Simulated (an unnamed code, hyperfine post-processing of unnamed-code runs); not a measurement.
# LiMnF3: isotropic lines and sites in a paramagnetic 7Li spectrum

Calculated values: DFT, r2SCAN, plane-wave PAW, default files (PAW set soft_2), collinear spin, scalar-relativistic (unnamed code), contact and point-dipole shifts scaled to 298 K with Θ = 0 K (a pure Curie law); spin-only moments, above the ordering temperature.

```xyz
10
Lattice="7.6730 0.0000 0.0000 0.0000 3.2581 0.0000 0.0000 0.0000 4.9166" Properties=species:S:1:pos:R:3 pbc="T T T"
Mn    3.8365    0.0000    2.4583
Mn    0.0000    0.0000    2.4583
F     4.4056    1.6291    3.6639
F     7.1039    1.6291    3.6639
F     1.9182    0.0000    3.6264
F     5.7547    0.0000    1.2902
F     0.5691    1.6291    1.2527
F     3.2674    1.6291    1.2527
Li    1.9182    1.6291    4.7829
Li    5.7547    1.6291    0.1337
```

7Li MAS at 4.7 T (77.8 MHz), 62.5 kHz, 298 K; contact and dipolar shift alone, no orbital or quadrupolar part; lines under 1.5 % of the strongest are left out. NMR lines, with heights relative to the strongest:

```csv
position (ppm),intensity
-1260.8,4.2
-457.2,38
346.4,100
1150.0,24
1953.5,10
```

Q: Find the isotropic shifts among the lines and assign them to the Li sites.

Sidebands are spaced by 804 ppm (the spinning rate over the resonance of 77.8 MHz). An isotropic line need not be the tallest: it is the area-weighted centre of its own family of sidebands, and the one that stays put when the rate is changed. Isotropic shifts: 346 ppm for atom 9 and the 1 atom equivalent to it (8 Mn through links of 108° (4) and 127° (4)), reduced anisotropy 1547 ppm.

Measured cost of this study's runs, whether or not they are used above (unnamed code, LiMnF3, 10 atoms), all on 4 threads of Arm Neoverse N1, shared host:

| run | level | charge | k-mesh | cutoff | runs | wall time |
| --- | --- | --- | --- | --- | --- | --- |
| relaxation of atoms and fields at the nuclei | r2SCAN, spin-polarised | 0 | 3×6×4 | 500 eV | 1 | 77 s |
| SCF and fields at the nuclei | r2SCAN, spin-polarised | 0 | 3×7×5 | 500 eV | 2 | 42 to 45 s each |
| SCF and fields at the nuclei | r2SCAN+U, spin-polarised | 0 | 3×7×5 | 500 eV | 1 | 40 s |
| SCF and fields at the nuclei | PBEsol+U, spin-polarised | 0 | 3×7×5 | 420 eV | 1 | 15 s |
| SCF and fields at the nuclei (altered settings) | LDA, spin-polarised | +1 | 3×7×5 | 420 eV | 1 | 15 s |

[Logs are printed without paths, hosts, clocks, repeated set-up lines and the standing remarks that a program may print on its own settings, such as how far it seeks lower states.]

[Hosts, paths, dates, database ids (printed as entryN), source tags and the programs' standing remarks are cut or masked in the printed files.]
